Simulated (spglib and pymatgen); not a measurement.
**SmPPd: one structure**

A powder of SmPPd is hexagonal.

Simulated powder pattern, Mo Kα, λ = 0.71073 Å (kinematic, ideal powder, no thermal factors, no anomalous dispersion; the 18 strongest lines at most, above 1 %, up to 2θ = 45°):

| 2θ (°) | I/Imax (%) |
|---|---|
| 11.24 | 13 |
| 12.42 | 17 |
| 15.43 | 100 |
| 19.47 | 5.2 |
| 19.53 | 46 |
| 21.17 | 12 |
| 23.21 | 3.1 |
| 24.03 | 4.1 |
| 24.99 | 26 |
| 28.96 | 29 |
| 31.91 | 25 |
| 34.01 | 10 |
| 34.17 | 8.5 |
| 39.52 | 6.1 |
| 39.66 | 5.2 |
| 40.55 | 9.6 |
| 42.79 | 9.4 |
| 44.45 | 8.2 |

Assign Miller indices and find the cell.

Centring P, a = b = 4.190 Å, c = 7.737 Å, α = β = 90.00°, γ = 120.00°. Lines: 11.24° (1 0 -1 0), 12.42° (1 0 -1 1), 15.43° (1 0 -1 2), 19.47° (1 0 -1 3), 19.53° (1 1 -2 0), 21.17° (0004), 23.21° (2 0 -2 1), 24.03° (1 0 -1 4), 24.99° (2 0 -2 2), 28.96° (1 1 -2 4), 31.91° (2 1 -3 2), 34.01° (1 0 -1 6), 34.17° (3 0 -3 0), 39.52° (2 0 -2 6), 39.66° (2 2 -4 0), 40.55° (3 0 -3 4), 42.79° (3 1 -4 2), 44.45° (2 1 -3 6). The structure behind the pattern has space group P6₃/mmc (No. 194); the lines alone need not fix it.

Structure: Materials Project mp-10868, relaxed with DFT. By spglib and pymatgen, symprec 0.01 Å.
